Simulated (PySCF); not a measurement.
Gas-phase reaction: 3 (CH3)3SiH + Si2C ⇌ 5 vinylsilane

Method: PySCF energies (xtb for GFN2) plus ideal-gas RRHO corrections (1 bar). S°(298 K) at PBE0/def2-TZVP differs from the NASA 1993 table for Si2C (+23 J/mol/K); whether the harmonic model or the table's entry is off was not settled. † marks an energy on the PBE0/def2-TZVP geometry and frequencies; other levels use their own. CCSD(T) freezes the core. 6-31G* has spherical d functions here. All species are closed-shell singlets. B3LYP is the form with VWN-RPA correlation. CCSD(T) isn't extrapolated to the basis-set limit. The harmonic model lacks anharmonicity and excited electronic states, which grow with temperature; levels with a mode under 35 cm⁻¹ are left out. Internal rotation in (CH3)3SiH, vinylsilane is treated as a harmonic vibration of one conformer, which makes the entropy rough. Warning, large T1 diagnostic: Si2C (CCSD(T)/def2-SVP†). Warning, point group unlike the PBE0 one: Si2C (B3LYP/6-31G*, GFN2-xTB, HF/6-31G*).

ΔH° and ΔS° at 298 K: B3LYP/6-31G* 323 kJ, 176 J/K; B3LYP/def2-TZVP† 297 kJ, 172 J/K; CCSD(T)/def2-SVP† 297 kJ, 172 J/K; GFN2-xTB -94 kJ, 178 J/K; HF/6-31G* 249 kJ, 177 J/K.

With the heat capacities included, give log10 K (1 bar) at 500, 600, 1000, 1400, 2500 K from B3LYP/6-31G*, B3LYP/def2-TZVP†, CCSD(T)/def2-SVP†, GFN2-xTB, HF/6-31G*.


| T (K) | B3LYP/6-31G* | B3LYP/def2-TZVP† | CCSD(T)/def2-SVP† | GFN2-xTB | HF/6-31G* |
|---|---|---|---|---|---|
| 500 | -24.6 | -22.1 | -22.1 | 19.1 | -16.9 |
| 600 | -19.0 | -17.0 | -17.0 | 17.6 | -12.6 |
| 1000 | -7.8 | -6.7 | -6.7 | 14.6 | -4.1 |
| 1400 | -3.0 | -2.2 | -2.2 | 13.4 | -0.4 |
| 2500 | 2.3 | 2.8 | 2.8 | 12.2 | 3.6 |
